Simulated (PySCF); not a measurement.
Gas-phase reaction: 6 SiHF3 → 2 SiH2F + 4 SiF4 + H2

Energies from PySCF (xtb for GFN2), thermal terms from the rigid-rotor harmonic-oscillator model, ideal gas at 1 bar. † marks an energy on the PBE0/def2-TZVP geometry and frequencies; other levels use their own. CCSD(T) freezes the core. 6-31G* has spherical d functions here. Open shells (unrestricted): SiH2F (multiplicity 2); the rest are closed-shell singlets. GFN2 has no spin-polarisation term. B3LYP is the form with VWN-RPA correlation. SiH2F: computed as isolated molecules; such fragments, hydroxides, amides, oligomers or adducts are transient or little studied in the gas. CCSD(T) isn't extrapolated to the basis-set limit; its ΔH°(298 K) is 389.2 kJ in def2-SVP and 389.9 kJ in def2-TZVPP. The harmonic model lacks anharmonicity and excited electronic states, which grow with temperature; levels with a mode under 35 cm⁻¹ are left out.

```tsv
level	ΔE electronic, kJ	ΔH°(298 K), kJ	ΔS°(298 K), J/K	ΔG°(2500 K), kJ
B3LYP/def2-TZVP†	407	385	97	119
BLYP/def2-TZVP†	399	377	97	111
CCSD(T)/def2-TZVPP†	412	390	97	124
GFN2-xTB	643	622	102	362
HF/6-31G*	367	340	98	61
LDA/def2-TZVP†	432	410	97	144
ωB97M-V/def2-TZVP†	429	407	97	141
ωB97X-V/def2-TZVP†	429	407	97	141
```
ΔH° is lowest at HF/6-31G* and highest at GFN2-xTB. No reference value is set beside these.
